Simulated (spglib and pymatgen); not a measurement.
```
GdBi2IO4
1.0
    3.97401     0.00000     0.00000
    0.00000     3.97401     0.00000
    0.00000     0.00000     9.70677
Gd Bi I O
1 2 1 4
Direct
  0.00000   0.00000   0.00000
  0.50000   0.50000   0.74185
  0.50000   0.50000   0.25815
  0.00000   0.00000   0.50000
  0.50000   0.00000   0.14585
  0.50000   0.00000   0.85415
  0.00000   0.50000   0.14585
  0.00000   0.50000   0.85415
```

### Question
Compute the reciprocal basis b1, b2, b3 (a_i·b_j = 2π δ_ij).

### Answer
rows in 1/Å:
```
1.5811  0.0000  0.0000
0.0000  1.5811  0.0000
0.0000  0.0000  0.6473
```

Zone volume 1.618 Å⁻³.

### Question
How many irreducible k-points remain of a Γ-centred 6×6×3 mesh, with time reversal?

### Answer
20 of 108.

The structure is the DFT-relaxed one (GGA, GGA+U or r2SCAN) of Materials Project entry mp-628631. By spglib and pymatgen, symprec 0.01 Å.
